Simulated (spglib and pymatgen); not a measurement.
# NdBi2BrO4: one structure

Space group P4/mmm (No. 123); a = 3.979 Å, b = 3.979 Å, c = 9.399 Å, α = 90.00°, β = 90.00°, γ = 90.00°

| atom | site | symmetry | x | y | z |
|---|---|---|---|---|---|
| Nd | 1a | 4/mmm | 0.0000 | 0.0000 | 0.0000 |
| Bi | 2h | 4mm | 0.5000 | 0.5000 | 0.2727 |
| Br | 1b | 4/mmm | 0.0000 | 0.0000 | 0.5000 |
| O | 4i | 2mm. | 0.0000 | 0.5000 | 0.1565 |

Compute the powder pattern for neutron radiation (λ = 1.5401 Å).

Simulated powder pattern, neutron, λ = 1.5401 Å (kinematic, ideal powder, no thermal factors, coherent scattering alone; the 30 strongest lines at most, above 1 %, up to 2θ = 90°):

```csv
2θ (°),d (Å),I/Imax (%),hkl
9.40,9.399,31,(001)
18.86,4.700,7.3,(002)
28.46,3.133,6.1,(003)
29.38,3.037,100,(102)
33.20,2.696,17,(111)
43.17,2.093,49,(113)
45.54,1.990,71,(200)
46.61,1.946,5.8,(201)
49.71,1.832,4.8,(202)
50.55,1.804,81,(114)
53.88,1.700,5.2,(105)
54.58,1.680,7.7,(203)
55.12,1.664,66,(212)
58.89,1.567,4.8,(006)
59.03,1.563,7.0,(115)
60.95,1.518,4.6,(204)
63.78,1.458,18,(106)
66.37,1.407,39,(220)
68.47,1.369,8.3,(116)
69.99,1.343,7.2,(007)
73.15,1.292,6.7,(215)
73.74,1.283,5.0,(223)
74.20,1.277,21,(302)
74.50,1.272,4.1,(107)
76.26,1.247,9.0,(311)
77.46,1.231,13,(206)
81.82,1.176,27,(216)
82.52,1.168,38,(313)
87.56,1.113,22,(207)
87.92,1.109,77,(314)
```

Coordinates from mp-553242 of the Materials Project (computed, not measured). By spglib and pymatgen, symprec 0.01 Å.
